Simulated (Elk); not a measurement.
# Several settings converged on Re (P-3m1, 2 atoms in the cell)

```
Re
1.0
    1.37310    -2.37828     0.00000
    1.37310     2.37828     0.00000
    0.00000     0.00000     4.43770
Re
2
Direct
  0.33333   0.66667   0.26127
  0.66667   0.33333   0.75000
```

Base method: Elk with PBE, all-electron FP-LAPW, Elk's shipped species files, default APW+lo basis.

Base settings: xctype = 20; rgkmax = 7; stype = 3; swidth = 0.00367493 Ha; ngridk = 5 5 3; rmtscf = 0.85.

**The density cutoff**

The second cell is the first with its lattice scaled by 0.98.

The mesh stays at the base's, so the ladder's end is converged at best in this setting alone.

| gmaxvr | free energy less the last step's (meV/atom) | energy of the compressed cell less the first (meV/atom) |
|---|---|---|
| 6.6 1/bohr | -0.82 | 96.52 |
| 7.2 1/bohr | -0.36 | 96.41 |
| 8.3 1/bohr | 0.37 | 96.63 |
| 9.3 1/bohr | 0.17 | 97.00 |
| 10.2 1/bohr | 0.06 | 97.03 |
| 11.8 1/bohr | 0.00 | 97.16 |

Coarsest gmaxvr that holds the free energy within 0.5 meV/atom of the last step, with all finer ones: 7.2 1/bohr; the step before is off by 0.82 meV/atom.

Coarsest gmaxvr that holds the energy of the compressed cell less the first within 0.2 meV/atom: not settled: the last two steps still differ by 0.13 meV/atom, over half the tolerance, so the ladder does not show it.

**The setting lmaxapw**

The mesh stays at the base's, so the ladder's end is converged at best in this setting alone.

```tsv
lmaxapw	free energy less the last step's (meV/atom)
6	-91.21
7	-30.38
9	-1.13
10	-0.12
12	0.03
14	0.00
```

Coarsest lmaxapw that holds the free energy within 0.5 meV/atom of the last step, with all finer ones: 10; the step before is off by 1.1 meV/atom.

**The setting lmaxo**

The mesh stays at the base's, so the ladder's end is converged at best in this setting alone.

| lmaxo | free energy less the last step's (meV/atom) |
|---|---|
| 3 | 17.05 |
| 4 | 18.07 |
| 5 | 6.02 |
| 7 | 0.64 |
| 8 | 0.00 |

Coarsest lmaxo that holds the free energy within 5 meV/atom of the last step, with all finer ones: 7; the step before is off by 6.0 meV/atom.

On the base run: the starting cell has typed, rounded lattice constants, without a prior relaxation at this level. Its lattice was rescaled by up to half a per cent. One atom was moved a little off its site on purpose. Spin polarisation is off. Values depend on the basis (sphere radii, cutoffs, local orbitals), which need not be converged. Without a gap this mesh is coarse (it stands for a supercell whose shortest vector is 13 Å).
